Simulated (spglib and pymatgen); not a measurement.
```yaml
crystal:
  lattice:
    - [5.75597, 0.00000, 0.00000]
    - [0.00000, 7.57328, 0.00000]
    - [0.00000, 0.00000, 5.21848]
  atoms:
    - { symbol: Dy, position: [0.41613, 0.25000, 0.02983] }
    - { symbol: Dy, position: [0.58387, 0.75000, 0.97017] }
    - { symbol: Dy, position: [0.08387, 0.75000, 0.52983] }
    - { symbol: Dy, position: [0.91613, 0.25000, 0.47017] }
    - { symbol: Rh, position: [0.00000, 0.00000, 0.00000] }
    - { symbol: Rh, position: [0.50000, 0.00000, 0.50000] }
    - { symbol: Rh, position: [0.50000, 0.50000, 0.50000] }
    - { symbol: Rh, position: [0.00000, 0.50000, 0.00000] }
    - { symbol: O, position: [0.18992, 0.06133, 0.32386] }
    - { symbol: O, position: [0.81008, 0.93867, 0.67614] }
    - { symbol: O, position: [0.31008, 0.93867, 0.82386] }
    - { symbol: O, position: [0.68992, 0.06133, 0.17614] }
    - { symbol: O, position: [0.68992, 0.43867, 0.17614] }
    - { symbol: O, position: [0.31008, 0.56133, 0.82386] }
    - { symbol: O, position: [0.81008, 0.56133, 0.67614] }
    - { symbol: O, position: [0.18992, 0.43867, 0.32386] }
    - { symbol: O, position: [0.55104, 0.25000, 0.63284] }
    - { symbol: O, position: [0.44896, 0.75000, 0.36716] }
    - { symbol: O, position: [0.94896, 0.75000, 0.13284] }
    - { symbol: O, position: [0.05104, 0.25000, 0.86716] }
```

Question: Give the reciprocal lattice vectors (with 2π) and the volume of the Brillouin zone.

Answer: rows in 1/Å:
```
1.0916  0.0000  0.0000
0.0000  0.8297  0.0000
0.0000  0.0000  1.2040
```

Zone volume 1.090 Å⁻³.

Question: Reduce the Γ-centred 6×6×8 Monkhorst–Pack mesh by symmetry and time reversal: how many points are left?

Answer: 80 of 288.

The structure is the DFT-relaxed one (GGA, GGA+U or r2SCAN) of Materials Project entry mp-1212884. Analysis: spglib and pymatgen, 0.01 Å.
